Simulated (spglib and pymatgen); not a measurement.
Film: La(Ge2Rh3)2, P-6m2 (No. 187), a = b = 7.1778 Å, c = 3.8872 Å, α = β = 90.00°, γ = 120.00°.

Substrate: Pt, Fm-3m (No. 225), a = b = c = 3.9432 Å, α = β = γ = 90.00°; face (110).

Problem. Find a small coincidence cell for low-index faces of La(Ge2Rh3)2 on Pt (110), and its misfit.

Solution. Several could match; the one computed here: lattice matching after Zur and McGill, cells up to 250 Å², about 3 % in length and 1 % in angle, strain as put on the film; geometry alone, chemistry at the interface ignored.

```csv
film face,film meshes,substrate meshes,area (Å²),side 1 (Å),side 2 (Å),angle (°),strain 1 (%),strain 2 (%)
(001),none,–,–,–,–,–,–,–
(100),2,5,55.0,3.94,13.94,90.0,+1.4,-2.9
(110),2,9,98.9,3.94,25.09,90.0,+1.4,+0.9
(101),4,19,208.9,14.49,16.02,64.2,+0.9,-1.9
```

Pt: Coordinates from mp-126 of the Materials Project (computed, not measured).

Structure: Materials Project mp-1095552, relaxed with DFT. Analysis: spglib and pymatgen, 0.01 Å.
